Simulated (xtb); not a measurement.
xtb 6.7.1, GFN1-xTB: B(H)3(NMe3) (B.CN(C)C), 17 atoms. The geometry is a generated start, not checked to be a minimum at this level.

```
Item                      Result
-----------------  -------------
run flags                 --grad
method                  GFN1-xTB
--acc                1 (default)
--etemp (K)        300 (default)
basis functions               44
valence electrons             32
```

```xyz
17

B      0.7421     1.0377     0.9780
H      1.9053     0.9223     0.7651
H      0.3303     2.1140     0.6904
H      0.4435     0.7231     2.0883
C      0.2686     0.3202    -1.4123
N     -0.0193    -0.0284    -0.0270
C     -1.4580     0.0331     0.2010
C      0.4570    -1.3792     0.2436
H     -0.2201    -0.3742    -2.1052
H      1.3437     0.2946    -1.5747
H     -0.0796     1.3313    -1.6102
H     -1.6702    -0.2221     1.2368
H     -1.9929    -0.6571    -0.4597
H     -1.8074     1.0476     0.0244
H     -0.0350    -2.1110    -0.4058
H      1.5323    -1.4218     0.0838
H      0.2600    -1.6300     1.2834
```

One run each on 1 thread. Values of broydamp tried: 0.02, 0.05, 0.1, 0.2, 0.4 (default), 0.6, 0.8, 1.

Q: Predict the course of the SCC iterations along this series.

A: Fewest SCC iterations, within one of each other: 0.4 (default) with 9, 0.6 with 9, 0.8 with 9, 1 with 10. The count rises to 14 at 0.02. All converge to one solution.

| broydamp | SCC iterations | end |
|---|---|---|
| 0.02 | 14 | same solution |
| 0.05 | 14 | same solution |
| 0.1 | 12 | same solution |
| 0.2 | 11 | same solution |
| 0.4 (default) | 9 | same solution |
| 0.6 | 9 | same solution |
| 0.8 | 9 | same solution |
| 1 | 10 | same solution |
